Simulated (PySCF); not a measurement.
Gas-phase reaction: 2 Al(OH)3 → Al2O + 5 O + 6 H

Computed with PySCF and rigid-rotor harmonic-oscillator thermochemistry at 1 bar. S°(298 K) at PBE0/def2-TZVP differs from the NASA 1993 table for Al2O (+6 J/mol/K); whether the harmonic model or the table's entry is off was not settled. † marks an energy on the PBE0/def2-TZVP geometry and frequencies; other levels use their own. MP2 and CCSD(T) freeze the core. Open shells (unrestricted): O (multiplicity 3, electronic degeneracy 9), H (multiplicity 2); the rest are closed-shell singlets. Spin-orbit splitting is ignored; it lowers the true energy and changes the entropy of O. Al(OH)3: computed as isolated molecules; such fragments, hydroxides, amides, oligomers or adducts are transient or little studied in the gas. MP2 isn't extrapolated to the basis-set limit; its ΔH°(298 K) is 4120.8 kJ in def2-SVP and 4407.0 kJ in def2-TZVPP. CCSD(T) isn't extrapolated to the basis-set limit; its ΔH°(298 K) is 3977.7 kJ in def2-SVP and 4246.8 kJ in def2-TZVPP. The harmonic model lacks anharmonicity and excited electronic states, which grow with temperature; levels with a mode under 35 cm⁻¹ are left out. Soft modes under 120 cm⁻¹ make the harmonic entropy rough for Al2O. Warning, large T1 diagnostic: Al2O (CCSD(T)/def2-SVP†).

```json
[
 {"level": "BLYP/def2-TZVP†", "ΔE electronic, kJ": "4445", "ΔH°(298 K), kJ": "4283", "ΔS°(298 K), J/K": "1147", "ΔG°(2500 K), kJ": "1270"},
 {"level": "CCSD(T)/def2-SVP†", "ΔE electronic, kJ": "4140", "ΔH°(298 K), kJ": "3978", "ΔS°(298 K), J/K": "1147", "ΔG°(2500 K), kJ": "965"},
 {"level": "CCSD(T)/def2-TZVPP†", "ΔE electronic, kJ": "4409", "ΔH°(298 K), kJ": "4247", "ΔS°(298 K), J/K": "1147", "ΔG°(2500 K), kJ": "1234"},
 {"level": "HF/def2-TZVP†", "ΔE electronic, kJ": "3092", "ΔH°(298 K), kJ": "2929", "ΔS°(298 K), J/K": "1147", "ΔG°(2500 K), kJ": "-84"},
 {"level": "MP2/def2-SVP†", "ΔE electronic, kJ": "4284", "ΔH°(298 K), kJ": "4121", "ΔS°(298 K), J/K": "1147", "ΔG°(2500 K), kJ": "1108"},
 {"level": "MP2/def2-TZVPP†", "ΔE electronic, kJ": "4570", "ΔH°(298 K), kJ": "4407", "ΔS°(298 K), J/K": "1147", "ΔG°(2500 K), kJ": "1394"},
 {"level": "PBE/def2-SVP", "ΔE electronic, kJ": "4468", "ΔH°(298 K), kJ": "4313", "ΔS°(298 K), J/K": "1139", "ΔG°(2500 K), kJ": "1326"},
 {"level": "PBE/def2-TZVP†", "ΔE electronic, kJ": "4518", "ΔH°(298 K), kJ": "4355", "ΔS°(298 K), J/K": "1147", "ΔG°(2500 K), kJ": "1342"},
 {"level": "PBE0/def2-QZVP†", "ΔE electronic, kJ": "4431", "ΔH°(298 K), kJ": "4268", "ΔS°(298 K), J/K": "1147", "ΔG°(2500 K), kJ": "1255"},
 {"level": "ωB97M-V/def2-TZVP†", "ΔE electronic, kJ": "4471", "ΔH°(298 K), kJ": "4308", "ΔS°(298 K), J/K": "1147", "ΔG°(2500 K), kJ": "1296"},
 {"level": "ωB97X-V/def2-TZVP†", "ΔE electronic, kJ": "4472", "ΔH°(298 K), kJ": "4310", "ΔS°(298 K), J/K": "1147", "ΔG°(2500 K), kJ": "1297"}
]
```
ΔH° is lowest at HF/def2-TZVP† and highest at MP2/def2-TZVPP†. No reference value is set beside these.
